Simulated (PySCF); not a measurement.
Gas-phase reaction: C3H8 + 2 CH3OCH3 = 2 CO + 5 CH4

Method: PySCF energies plus ideal-gas RRHO corrections (1 bar). Table values come from the NASA 1993 polynomials. † marks an energy on the PBE0/def2-TZVP geometry and frequencies; other levels use their own. MP2 and CCSD(T) freeze the core. 6-31G* has spherical d functions here. All species are closed-shell singlets. B3LYP is the form with VWN-RPA correlation. MP2 isn't extrapolated to the basis-set limit. CCSD(T) isn't extrapolated to the basis-set limit.

| level | ΔH°(298 K), kJ |
|---|---|
| table | -121.2 |
| B3LYP/def2-TZVP† | [?] |
| BLYP/def2-TZVP† | -181.3 |
| CCSD(T)/def2-TZVPP† | -135.8 |
| HF/6-31G* | -212.9 |
| M06-2X/def2-TZVP† | -83.1 |
| MP2/def2-SVP† | -143.2 |
| PBE/def2-SVP | -15.6 |
| PBE/def2-TZVP† | [?] |
| PBE0/def2-QZVP† | [?] |
| PBE0/def2-SVP† | -3.9 |
| r2SCAN/def2-TZVP† | [?] |

### Question
Fill in the missing entries.

### Answer

- B3LYP/def2-TZVP†, ΔH°(298 K), kJ: -138.7
- PBE/def2-TZVP†, ΔH°(298 K), kJ: -66.1
- PBE0/def2-QZVP†, ΔH°(298 K), kJ: -44.6
- r2SCAN/def2-TZVP†, ΔH°(298 K), kJ: -71.0
